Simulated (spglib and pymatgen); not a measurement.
## Ho(Al₂Cu)₄ in I4/mmm

Space group I4/mmm (No. 139); a = b = 8.7254 Å, c = 5.0760 Å, α = β = γ = 90.00°

```tsv
atom	site	symmetry	x	y	z
Ho	2a	4/mmm	0.0000	0.0000	0.0000
Al	8i	m2m.	0.0000	0.3483	0.0000
Al	8j	m2m.	0.0000	0.2187	0.5000
Cu	8f	..2/m	0.2500	0.2500	0.2500
```

The cell is strained by +2 % along [110]; perpendicular directions and fractional coordinates are kept.

**Question.** Give the symmetry of the changed crystal and its independent sites.

**Answer.** Orthorhombic, point group mmm (order 8, from 16), Pearson symbol oF52. Geometry alone; nothing is said of energy. Sites in one of the equivalent settings:

Space group Fmmm (No. 69); a = 5.0760 Å, b = 12.3396 Å, c = 12.5864 Å, α = 90.00°, β = 90.00°, γ = 90.00°

| atom | site | symmetry | x | y | z |
|---|---|---|---|---|---|
| Ho | 4a | mmm | 0.0000 | 0.0000 | 0.0000 |
| Al | 16m | m.. | 0.0000 | 0.1741 | 0.1741 |
| Al | 16m | m.. | 0.5000 | 0.1094 | 0.1094 |
| Cu | 8d | .2/m. | 0.2500 | 0.0000 | 0.2500 |
| Cu | 8e | ..2/m | 0.2500 | 0.2500 | 0.0000 |

Structure: Materials Project mp-1104954, relaxed with DFT. Worked out with spglib and pymatgen to 0.01 Å.
